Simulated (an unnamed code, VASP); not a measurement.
# Cross-check of ZrTiCCl2 between VASP and the unnamed code

One calculation is typed for both programs; each brings its own data sets. How far apart do they land? Of the first pair: The structure shown is the start of the unnamed-code relaxation below; VASP solves that cell, so the two are compared at the walk's first step.

Calculated with the unnamed code; plane waves, with VASP 6.6.1 beside it; PBE.

### 1. Starting point

The cell holds 5 atoms: 1 Zr, 1 Ti, 2 Cl and 1 C. Cell: a = 3.307 Å, b = 3.307 Å, c = 35.149 Å, α = 90.0°, β = 90.0°, γ = 120.0°. As first built, before any earlier steps moved the atoms or strained the cell (in the runner's words): the Ti of the upper face replaced by Zr in a single layer of Ti2CCl2. Vacuum lies along c. The height across the vacuum is the one that the program set for its solve, not the one typed.

### 2. The unnamed code: relaxation, PBE

The unnamed code runs on its default PAW (the set named soft_2) files.

The two programs are compared at the cell with which this relaxation starts, whose forces are those of its first step.

The input, input.yaml:

```yaml
crystal:
  lattice:
    - [3.30655594, 0.0, 0.0]
    - [-1.65327797, 2.86356144, 0.0]
    - [0.0, 0.0, 21.54955126]
  atoms:
    - { symbol: Zr, position: [0.0, 0.0, 0.55162019] }
    - { symbol: Ti, position: [0.66666667, 0.33333333, 0.44837981] }
    - { symbol: Cl, position: [0.0, 0.0, 0.36834027] }
    - { symbol: Cl, position: [0.66666667, 0.33333333, 0.63165973] }
    - { symbol: C, position: [0.33333333, 0.66666667, 0.5] }
  periodic: [true, true, false]
kpoints:
  mp_grid: { grid: [9, 9, 1] }
scf:
  occupations: { method: fermi_dirac, width: 0.05 }
hamiltonian:
  xc: pbe
  pseudopotentials: { kind: paw }
output:
  forces: true
  stress: true
relax:
  f_tol: 0.02
  max_steps: 50
  cell: {}
```

Started as:

```console
dft run input.yaml --threads 4 --pin off --max-ram 8192MiB --backend cpu --events-out ev --progress --plain --runs-dir out
```

Numbers of over 12 decimals in the logs are rounded to 6 here.

The program printed:

```text
Warning: crystal.periodic: the lattice vector that does not repeat stood 0.000° off the slab's normal, 21.550 Å along it as the deck builds it. The run solves the slab on a vector along the normal, 35.149 Å long, with every atom where it was (on the deck's vector they left 15.88 Å outside them, and the widest stretch free of ions among them is 1.72 Å). A fractional position that the run reports is one of the run's ce [...]
crystal.periodic: the lattice vector that does not repeat stood 0.000° off the slab's normal, 21.550 Å along it as the deck builds it. The run solves the slab on a vector along the normal, 35.149 Å long, with every atom where it was (on the deck's vector they left 15.88 Å outside them, and the widest stretch free of ions among them is 1.72 Å). A fractional position that the run reports is one of the run's cell, which [...]
Engine: dft, aarch64-unknown-linux-gnu
Pseudopotentials: kind: paw
Pseudopotential: Zr, paw, valence charge 12, recommended cutoff 420 eV (normal), Zr.paw
Pseudopotential: Ti, paw, valence charge 12, recommended cutoff 420 eV (normal), Ti.paw
Pseudopotential: Cl, paw, valence charge 7, recommended cutoff 420 eV (normal), Cl.paw
Pseudopotential: C, paw, valence charge 4, recommended cutoff 420 eV (normal), C.paw
Functional definition: PBE
  parameter kappa = 0.804
  parameter beta = 0.066725
  exchange = pbe_x(kappa = kappa, mu = beta*pi^2/3)
  correlation = pbe_c(beta = beta)
Crystal: 5 atoms, lattice volume = 332.808 Å³
Basis set: ecut = 420 eV, 6597 PW (Γ), exchange–correlation on 48×48×480 points (8 copies of the dense FFT grid, shifted against one another)
Bands: 26, of which v1, the nominal top of the filled ones, is band 21 counted from 1 (20 counted from 0)
Symmetry: 6 space group operations
Space group: P3m1 (ITA 156), of the structure as read, at distance tolerance 6.9e-5 Å
k-points: 12 of 81 (time reversal used)
Non-local potential: Zr, projectors of the file, l = 0: 3, l = 1: 2, l = 2: 2, l = 3: 2
Non-local potential: Ti, projectors of the file, l = 0: 3, l = 1: 2, l = 2: 3, l = 3: 1
Non-local potential: Cl, projectors of the file, l = 0: 2, l = 1: 2, l = 2: 2
Non-local potential: C, projectors of the file, l = 0: 2, l = 1: 2, l = 2: 1
PAW form: soft (Blöchl's): semilocal exchange-correlation on the pseudo side does not see the compensation charge
PAW one-centre angular grid: Zr, 590 points (default); XC on 64 Gauss nodes
PAW one-centre angular grid: Ti, 590 points (default); XC on 64 Gauss nodes
PAW one-centre angular grid: Cl, 110 points (default); XC on 64 Gauss nodes
PAW one-centre angular grid: C, 110 points (default); XC on 64 Gauss nodes
[...]
SCF iter   2: F=—  HF=-9100.598534 eV  |F-HF|=—  |Δ(HF+E_count)|=   1.63e-2  Δρ=2.68e-3  dr2=1.24e-1  ethr=6.53e-5  ⟨swp⟩=4.2  Hψ=783  notcnv=0  recentre
SCF iter   3: F=—  HF=-9100.578998 eV  |F-HF|=—  |Δ(HF+E_count)|=   1.95e-2  Δρ=1.03e-3  dr2=6.57e-3  ethr=6.53e-5  ⟨swp⟩=3.8  Hψ=804  notcnv=0  defer=1
SCF iter   4: F=—  HF=-9100.578446 eV  |F-HF|=—  |Δ(HF+E_count)|=   5.52e-4  Δρ=2.26e-4  dr2=1.67e-4  ethr=1.57e-5  ⟨swp⟩=2.2  Hψ=457  notcnv=0  defer=1
SCF iter   5: F=—  HF=-9100.578334 eV  |F-HF|=—  |Δ(HF+E_count)|=   1.12e-4  Δρ=1.12e-4  dr2=6.57e-5  ethr=3.97e-7  ⟨swp⟩=4.2  Hψ=732  notcnv=0  defer=1
SCF iter   6: F=—  HF=-9100.578326 eV  |F-HF|=—  |Δ(HF+E_count)|=   8.13e-6  Δρ=3.30e-5  dr2=2.47e-6  ethr=1.56e-7  ⟨swp⟩=2.4  Hψ=466  notcnv=0  defer=1
SCF iter   7: F=-9100.578329 eV  HF=-9100.578328 eV  |F-HF|=2.78e-7  |Δ(HF+E_count)|=   2.35e-6  Δρ=8.05e-6  dr2=1.88e-7  ethr=1.19e-9  ⟨swp⟩=7.7  Hψ=1635  notcnv=0
SCF 3 converged in 7 iterations: F = -9100.578329 eV  dr2 = 1.88e-7
relax step   3: F+E_penalty+E_count = -9100.57832864 eV  Δ(F+E_penalty+E_count) = -2.687e-2 eV  max|allowed force component| = 3.981e-1 eV/Å  Δτ_max = 0.0935 Å  P = -1.078 N/m  Ω = 344.450 Å³  energy of the carried Pulay correction = -1.278e-3 eV  fix = [c, alpha, beta]  reactions: c -0.000 N/m  (7 SCF iters, dr2 threshold 5.00e-7 eV, accepted)
[...]
relax step   4: F+E_penalty+E_count = -9100.59242959 eV  Δ(F+E_penalty+E_count) = -1.410e-2 eV  max|allowed force component| = 7.476e-2 eV/Å  Δτ_max = 0.0434 Å  P = -0.145 N/m  Ω = 340.027 Å³  energy of the carried Pulay correction = -7.979e-4 eV  fix = [c, alpha, beta]  reactions: c -0.000 N/m  (7 SCF iters, dr2 threshold 5.00e-7 eV, accepted)
[...]
relax step   5: F+E_penalty+E_count = -9100.59282053 eV  Δ(F+E_penalty+E_count) = -3.909e-4 eV  max|allowed force component| = 1.475e-2 eV/Å  Δτ_max = 0.0038 Å  P = -0.033 N/m  Ω = 339.780 Å³  energy of the carried Pulay correction = -7.710e-4 eV  fix = [c, alpha, beta]  reactions: c -0.000 N/m  (5 SCF iters, dr2 threshold 3.49e-7 eV, accepted)
[...]
relax step   6: F+E_penalty+E_count = -9100.59365034 eV  Δ(F+E_penalty+E_count) = -8.298e-4 eV  max|allowed force component| = 1.494e-2 eV/Å  Δτ_max = 0.0000 Å  P = -0.023 N/m  Ω = 339.780 Å³  fix = [c, alpha, beta]  reactions: c -0.000 N/m  stress off target by 2.32e-2 N/m on what of the cell is left free  SCF on the basis re-selected at this cell (its energy is not comparable with the rows above)  (7 SCF iters)
basis re-selected at this cell: Δ(F+E_penalty+E_count) = -8.298e-4 eV, ΔP = +0.010 N/m vs the last step (what re-selecting the basis moved, of the pressure what is left beyond the Pulay correction that the steps carried, after the strain that the cell walked since its last selection, with what the two solves' SCF thresholds leave and, on support functions, any second-order correction that the steps lacked; it is no m [...]
SCF converged after 7 iterations
Free energy (F): -9100.593650 eV
Harris-Foulkes:  -9100.593650 eV  (|F-HF|=5.90e-9)
Internal energy: -9100.585639 eV  (E = F + TS)
E sigma→0 (E₀):  -9100.589645 eV
Entropy (-TS):   -0.008011 eV (-1.602 meV/atom)
Fermi energy:    -4.574624 eV
--- Per-component energies (eV) ---
  E_band       = -940.151382
  E_kinetic    = 1019.030696
  E_local      = -110254.239074  (includes V_loc(G=0)·N_el)
  E_nonlocal   = 168.971810
  E_hartree    = 54497.871004
  E_xc         = -524.338183
  E_vxc        = -620.488274  (∫ρ·V_xc dr)
  E_paw        = -5417.752191  (= ΣΔE_a)
  E_vpaw       = -249.169053  (= ΣTr[D̂ρ^β])
  E_aug_tail   = 0.000328  (compensation charges beyond the density's cutoff)
  E_ewald      = 51409.869971
  E_smearing   = -0.008011  (= −TS)
  E_closure    = -0.000000  (closes the sum)
  Σ components = -9100.593650   (vs F -9100.593650, Δ=0.00e0)
--- Forces (eV/Å), atoms counted from 1 ---
  atom   1  Zr     0.00000000    -0.00000000     0.00756162
  atom   2  Ti     0.00000000     0.00000000     0.00968237
  atom   3  Cl     0.00000000    -0.00000000    -0.00128950
  atom   4  Cl     0.00000000     0.00000000    -0.00101423
  atom   5  C     -0.00000000    -0.00000000    -0.01493909
  max |Σ_I F_I| component: 1.17e-6 eV/Å
--- 2D stress c σ (N/m, compression-positive) ---
       -0.023210       0.000000       0.000000
        0.000000      -0.023210      -0.000000
        0.000000      -0.000000      -0.000000
  P = ½ c Tr σ = -0.0232 N/m
--- Relaxed structure (5 steps of the walk, 5 accepted, 1 SCFs on fresh bases) ---
  F+E_penalty+E_count = -9100.59365034 eV   max|allowed force component| = 1.494e-2 eV/Å   (the final SCF, on the basis selected at the relaxed cell)
  cell:  # Å, volume = 339.7802 Å³
    - [3.341014, 2.5503813691173536e-18, 0]
    - [-1.670507, 2.893403, 0]
    - [0, 0, 35.148832]
  atoms:
    - { symbol: Zr, position: [-2.2204460513182646e-17, -3.7007434119706026e-17, 0.338602] }
    - { symbol: Ti, position: [0.666667, 0.333333, 0.273558] }
    - { symbol: Cl, position: [-2.220446051318265e-17, -3.7007434119706026e-17, 0.226573] }
    - { symbol: Cl, position: [0.666667, 0.333333, 0.390570] }
    - { symbol: C, position: [0.333333, 0.666667, 0.303433] }
```

The job ended after 15 s (4 threads of Arm Neoverse V2, shared host; peak memory 0.66 GiB).

In the SCF lines HF is the Harris–Foulkes energy and dr2 the Hartree energy of the density residual, in eV; the loop may stop once dr2 is under the threshold and the program's other checks hold. Hψ counts applications of the Hamiltonian.

### 3. VASP: single point, PBE, start cell, pair 1

The same cell, functional, mesh and smearing now go to VASP, with its own data sets.

Lines of VASP's logs that name or quote its potential files are left out.

The input, INCAR:

```
SYSTEM = ZrTiCCl2
PREC = Accurate
ENCUT = 520
EDIFF = 1E-06
NELM = 120
ISMEAR = -1
SIGMA = 0.05
LREAL = .FALSE.
ALGO = Normal
GGA = PE
NBANDS = 27
LASPH = .TRUE.
LORBIT = 11
LWAVE = .FALSE.
LCHARG = .FALSE.
ISIF = 2
LDIPOL = .TRUE.
IDIPOL = 3
DIPOL = 0.5 0.5 0.307
LVHAR = .TRUE.
GGA_COMPAT = .FALSE.
NELMDL = -8
KPAR = 2
```

The input, POSCAR:

```
ZrTiCCl2
1.0
    3.3065560000      0.0000000000      0.0000000000
   -1.6532780000      2.8635610000      0.0000000000
    0.0000000000      0.0000000000     35.1488320000
Zr Ti Cl C
1 1 2 1
Direct
    0.0000000000      0.0000000000      0.3381952493
    0.6666666085      0.3333332169      0.2748991489
    0.0000000000      0.0000000000      0.2258273618
    0.6666666085      0.3333332169      0.3872670364
    0.3333333915      0.6666667831      0.3065471991
```

The input, KPOINTS:

```
Automatic mesh
0
Gamma
9 9 1
0 0 0
```

The projector-augmented-wave data sets are Zr_sv, Ti_sv, Cl and C (PBE family, release 64).

Started as:

```console
mpirun -np 2 vasp_std
```

The program printed:

```text
[banner, memory and clock lines left out]
running    2 mpi-ranks, on    1 nodes
 distrk:  each k-point on    1 cores,    2 groups
 distr:  one band on    1 cores,    1 groups

 POSCAR found type information on POSCAR ZrTiClC
 POSCAR found :  4 types and       5 ions
 LDA part: xc-table for (Slater+PW92), standard interpolation
 POSCAR, INCAR and KPOINTS ok, starting setup
 FFT: planning ... GRIDC
 FFT: planning ... GRID_SOFT
 FFT: planning ... GRID
 WAVECAR not read
 entering main loop
       N       E                     dE             d eps       ncg     rms          rms(c)
DAV:   1     0.450068613260E+03    0.45007E+03   -0.19184E+04   760   0.126E+03
DAV:   2     0.200485054871E+02   -0.43002E+03   -0.42211E+03   818   0.347E+02
DAV:   3    -0.393147878870E+02   -0.59363E+02   -0.58866E+02   978   0.123E+02
DAV:   4    -0.437705163310E+02   -0.44557E+01   -0.44459E+01  1042   0.322E+01
DAV:   5    -0.441235802821E+02   -0.35306E+00   -0.35303E+00   952   0.618E+00
DAV:   6    -0.441301116611E+02   -0.65314E-02   -0.65312E-02  1005   0.115E+00
DAV:   7    -0.441303362399E+02   -0.22458E-03   -0.22458E-03   960   0.186E-01
DAV:   8    -0.441303453962E+02   -0.91563E-05   -0.91556E-05  1101   0.340E-02    0.288E+01
DAV:   9    -0.374156236786E+02    0.67147E+01   -0.59472E+01   936   0.477E+01    0.130E+01
DAV:  10    -0.383593965111E+02   -0.94377E+00   -0.40323E+01   993   0.449E+01    0.944E+00
DAV:  11    -0.362931180136E+02    0.20663E+01   -0.16504E+01   952   0.227E+01    0.393E+00
DAV:  12    -0.361791145455E+02    0.11400E+00   -0.91706E-01   879   0.603E+00    0.991E-01
DAV:  13    -0.361760633228E+02    0.30512E-02   -0.17883E-01   922   0.216E+00    0.701E-01
DAV:  14    -0.361746731037E+02    0.13902E-02   -0.12523E-02   976   0.781E-01    0.392E-01
[...]
DAV:  21    -0.361740124824E+02   -0.10181E-03   -0.69277E-06   768   0.134E-02    0.493E-03
DAV:  22    -0.361740519256E+02   -0.39443E-04   -0.82565E-07   616   0.423E-03    0.250E-03
DAV:  23    -0.361741148725E+02   -0.62947E-04   -0.13425E-06   642   0.496E-03    0.121E-03
DAV:  24    -0.361741500697E+02   -0.35197E-04   -0.11123E-06   618   0.418E-03    0.105E-03
DAV:  25    -0.361741582872E+02   -0.82175E-05   -0.12277E-07   536   0.201E-03    0.656E-04
DAV:  26    -0.361741658941E+02   -0.76069E-05   -0.17429E-07   521   0.132E-03    0.217E-04
DAV:  27    -0.361741680588E+02   -0.21647E-05   -0.51496E-08   502   0.828E-04    0.121E-04
DAV:  28    -0.361741687225E+02   -0.66370E-06   -0.10959E-08   447   0.419E-04
   1 F= -.36174169E+02 E0= -.36170420E+02  d E =-.749759E-02
```

[end of part 1 of 2]

[Lines on the potential files, build, host, timing and source positions are cut from VASP's logs without a mark.]

[Logs are printed without paths, hosts, clocks, repeated set-up lines and the standing remarks that a program may print on its own settings, such as how far it seeks lower states.]

[Hosts, paths, dates, database ids (printed as entryN), source tags and the programs' standing remarks are cut or masked in the printed files.]

[VASP runs that did not converge can be left out without a line of their own.]
